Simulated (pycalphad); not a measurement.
Phase fractions of Al-9.851Zn-5.275Sn (wt.%)

All values are pycalphad results on the COST 507 light-alloy database (1999) (1 atm), not direct measurements. The data set is of 1999 and partly superseded. Amounts are mole fractions of atoms.

| T (K) | liquid | fcc | bct (Sn) | hcp (Zn) |
|---|---|---|---|---|
| 925 | 1.000 | - | - | - |
| 875 | … | … | - | - |
| 825 | 0.055 | 0.945 | - | - |
| 775 | 0.026 | 0.974 | - | - |
| 725 | 0.020 | 0.980 | - | - |
| 675 | 0.018 | 0.982 | - | - |
| 625 | 0.017 | 0.983 | - | - |
| 575 | 0.016 | 0.984 | - | - |
| 525 | 0.016 | 0.984 | - | - |
| 475 | - | 0.987 | 0.013 | - |
| 425 | - | 0.975 | 0.013 | 0.011 |
| 375 | - | 0.959 | 0.013 | 0.027 |

Task: Some entries are withheld; supply them.

Result: 
- 875, liquid: 0.226
- 875, fcc: 0.774
